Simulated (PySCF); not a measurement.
Gas-phase reaction: 3 Br2 + 3 BF = 2 BBr3 + BF3

Computed with PySCF and rigid-rotor harmonic-oscillator thermochemistry at 1 bar. † marks an energy on the PBE0/def2-TZVP geometry and frequencies; other levels use their own. CCSD(T) freezes the core. 6-31G* has spherical d functions here. All species are closed-shell singlets. B3LYP is the form with VWN-RPA correlation. Br: all electrons, no relativistic terms. CCSD(T) isn't extrapolated to the basis-set limit; its ΔH°(298 K) is -1379.6 kJ in def2-SVP and -1333.1 kJ in def2-TZVPP. The harmonic model lacks anharmonicity and excited electronic states, which grow with temperature; levels with a mode under 35 cm⁻¹ are left out.

ΔH° and ΔS° at 298 K: B3LYP/6-31G* -1338 kJ, -435 J/K; CCSD(T)/def2-TZVPP† -1333 kJ, -433 J/K; PBE/def2-TZVP† -1347 kJ, -433 J/K.

Problem. With the heat capacities included, give log10 K (1 bar) at 500, 800, 1000, 1200, 2000 K from B3LYP/6-31G*, CCSD(T)/def2-TZVPP†, PBE/def2-TZVP†.

Solution. 
```tsv
T (K)	B3LYP/6-31G*	CCSD(T)/def2-TZVPP†	PBE/def2-TZVP†
500	117.0	116.6	118.1
800	64.7	64.5	65.4
1000	47.3	47.1	47.9
1200	35.7	35.6	36.2
2000	12.8	12.8	13.1
```
